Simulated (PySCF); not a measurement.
Gas-phase reaction: 3 Si(OH)4 + 2 c-Si3H6 = 3 (H2SiO)3 + 3 H2O

Method: PySCF energies (xtb for GFN2) plus ideal-gas RRHO corrections (1 bar). † marks an energy on the PBE0/def2-TZVP geometry and frequencies; other levels use their own. MP2 freezes the core. All species are closed-shell singlets. c-Si3H6, (H2SiO)3: computed as isolated molecules; such fragments, hydroxides, amides, oligomers or adducts are transient or little studied in the gas. MP2 isn't extrapolated to the basis-set limit; its ΔH°(298 K) is -793.4 kJ in def2-SVP and -857.0 kJ in def2-TZVPP. The harmonic model lacks anharmonicity and excited electronic states, which grow with temperature; levels with a mode under 35 cm⁻¹ are left out. Internal rotation in Si(OH)4 is treated as a harmonic vibration of one conformer, which makes the entropy rough. Soft modes under 120 cm⁻¹ make the harmonic entropy rough for (H2SiO)3.

ΔH° and ΔS° at 298 K: BLYP/def2-TZVP† -773 kJ, 18 J/K; GFN2-xTB -1685 kJ, -5 J/K; HF/def2-TZVP† -992 kJ, 18 J/K; MP2/def2-SVP† -793 kJ, 18 J/K; MP2/def2-TZVPP† -857 kJ, 18 J/K; PBE/def2-TZVP† -639 kJ, 18 J/K.

Question: With the heat capacities included, give log10 K (1 bar) at 500, 800, 1000, 1200, 2500 K from BLYP/def2-TZVP†, GFN2-xTB, HF/def2-TZVP†, MP2/def2-SVP†, MP2/def2-TZVPP†, PBE/def2-TZVP†.

Answer: 
```json
[
 {"T (K)": "500", "BLYP/def2-TZVP†": "81.2", "GFN2-xTB": "175.4", "HF/def2-TZVP†": "104.1", "MP2/def2-SVP†": "83.3", "MP2/def2-TZVPP†": "90.0", "PBE/def2-TZVP†": "67.2"},
 {"T (K)": "800", "BLYP/def2-TZVP†": "50.1", "GFN2-xTB": "108.8", "HF/def2-TZVP†": "64.4", "MP2/def2-SVP†": "51.4", "MP2/def2-TZVPP†": "55.5", "PBE/def2-TZVP†": "41.3"},
 {"T (K)": "1000", "BLYP/def2-TZVP†": "39.5", "GFN2-xTB": "86.5", "HF/def2-TZVP†": "51.0", "MP2/def2-SVP†": "40.6", "MP2/def2-TZVPP†": "43.9", "PBE/def2-TZVP†": "32.6"},
 {"T (K)": "1200", "BLYP/def2-TZVP†": "32.5", "GFN2-xTB": "71.6", "HF/def2-TZVP†": "42.0", "MP2/def2-SVP†": "33.4", "MP2/def2-TZVPP†": "36.2", "PBE/def2-TZVP†": "26.7"},
 {"T (K)": "2500", "BLYP/def2-TZVP†": "14.0", "GFN2-xTB": "32.7", "HF/def2-TZVP†": "18.6", "MP2/def2-SVP†": "14.5", "MP2/def2-TZVPP†": "15.8", "PBE/def2-TZVP†": "11.2"}
]
```
